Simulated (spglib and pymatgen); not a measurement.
```
CELL_PARAMETERS angstrom
      5.89884     0.00000     0.00000
      0.00000     3.56829     0.00000
      0.00000     0.00000     6.77455
ATOMIC_POSITIONS crystal
  Ca 0.73949 0.25000 0.61078
  Ca 0.26051 0.75000 0.38922
  Ca 0.76051 0.75000 0.11078
  Ca 0.23949 0.25000 0.88922
  H  0.47414 0.25000 0.17714
  H  0.52586 0.75000 0.82286
  H  0.02586 0.75000 0.67714
  H  0.97414 0.25000 0.32286
  H  0.64453 0.75000 0.42752
  H  0.35547 0.25000 0.57248
  H  0.85547 0.25000 0.92752
  H  0.14453 0.75000 0.07248
```

Task: Compute the reciprocal basis b1, b2, b3 (a_i·b_j = 2π δ_ij).

Result: rows in 1/Å:
```
1.0652  0.0000  0.0000
0.0000  1.7608  0.0000
0.0000  0.0000  0.9275
```

Zone volume 1.740 Å⁻³.

Task: Reduce the Γ-centred 4×6×4 Monkhorst–Pack mesh by symmetry and time reversal: how many points are left?

Result: 36 of 96.

Coordinates from mp-23713 of the Materials Project (computed, not measured). By spglib and pymatgen, symprec 0.01 Å.
